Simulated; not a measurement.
The lowest doublet and quartet of FSi (SMILES F[Si]); geometries from B3LYP-D3(BJ)/def2-TZVP, each state relaxed from the structure named, with no frequency check.
Doublet at the quartet's geometry (charge 0, multiplicity 2):
```json
[
 {"atom": "F", "x (Å)": "0.0000", "y (Å)": "0.0000", "z (Å)": "-0.9902"},
 {"atom": "Si", "x (Å)": "0.0000", "y (Å)": "0.0000", "z (Å)": "0.6365"}
]
```

A positive gap puts the quartet lower; no zero-point energy. U- takes an unrestricted doublet. The quartet is unrestricted in single-reference levels. Active spaces average the two states.

Cores are frozen in the correlated methods.

Codes used: the program with Gaussian orbitals. Values without a source in brackets are computed.

```json
[
 {"level": "U-HF/cc-pV(Q+d)Z", "gap E(doublet) − E(quartet), vertical, at the quartet's geometry (kJ/mol)": "-237.5"},
 {"level": "U-B3LYP/def2-TZVPP", "gap E(doublet) − E(quartet), vertical, at the quartet's geometry (kJ/mol)": "-369.1"},
 {"level": "U-PBE0/def2-TZVPP", "gap E(doublet) − E(quartet), vertical, at the quartet's geometry (kJ/mol)": "-335.5"},
 {"level": "U-MP2/cc-pV(D+d)Z", "gap E(doublet) − E(quartet), vertical, at the quartet's geometry (kJ/mol)": "(withheld)"},
 {"level": "U-SCS-MP2/cc-pV(T+d)Z", "gap E(doublet) − E(quartet), vertical, at the quartet's geometry (kJ/mol)": "-344.7"},
 {"level": "SC-NEVPT2 on SA-CASSCF(3,4)/cc-pV(D+d)Z", "gap E(doublet) − E(quartet), vertical, at the quartet's geometry (kJ/mol)": "-330.1"},
 {"level": "SC-NEVPT2 on SA-CASSCF(3,4)/cc-pV(T+d)Z", "gap E(doublet) − E(quartet), vertical, at the quartet's geometry (kJ/mol)": "-335.0"},
 {"level": "SC-NEVPT2 on SA-CASSCF(3,4)/cc-pV(Q+d)Z", "gap E(doublet) − E(quartet), vertical, at the quartet's geometry (kJ/mol)": "-337.0"},
 {"level": "FIC-MRCISD+Q on SA-CASSCF(3,4)/cc-pV(Q+d)Z", "gap E(doublet) − E(quartet), vertical, at the quartet's geometry (kJ/mol)": "-341.3"}
]
```

Problem. Fill in the missing entries.

Solution. 
- U-MP2/cc-pV(D+d)Z, gap E(doublet) − E(quartet), vertical, at the quartet's geometry (kJ/mol): -311.2
